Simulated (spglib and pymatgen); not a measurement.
# Zr(TiGa2)2: a form to analyse

```yaml
crystal:
  lattice:
    - [-3.26203, 3.26203, 2.72155]
    - [3.26203, -3.26203, 2.72155]
    - [3.26203, 3.26203, -2.72155]
  atoms:
    - { symbol: Zr, position: [0.00000, 0.00000, 0.00000] }
    - { symbol: Ti, position: [0.75000, 0.25000, 0.50000] }
    - { symbol: Ti, position: [0.25000, 0.75000, 0.50000] }
    - { symbol: Ga, position: [0.30470, 0.30470, 0.60940] }
    - { symbol: Ga, position: [0.69530, 0.69530, 0.39060] }
    - { symbol: Ga, position: [0.30470, 0.69530, 0.00000] }
    - { symbol: Ga, position: [0.69530, 0.30470, 0.00000] }
```

### Question
Compute the reciprocal basis b1, b2, b3 (a_i·b_j = 2π δ_ij).

### Answer
rows in 1/Å:
```
0.0000  0.9631  1.1543
0.9631  0.0000  1.1543
0.9631  0.9631  0.0000
```

Zone volume 2.141 Å⁻³.

### Question
How many irreducible k-points remain of a Γ-centred 12×12×12 mesh, with time reversal?

### Answer
163 of 1728.

Structure: Materials Project mp-1025304, relaxed with DFT. (spglib and pymatgen; tolerance 0.01 Å.)
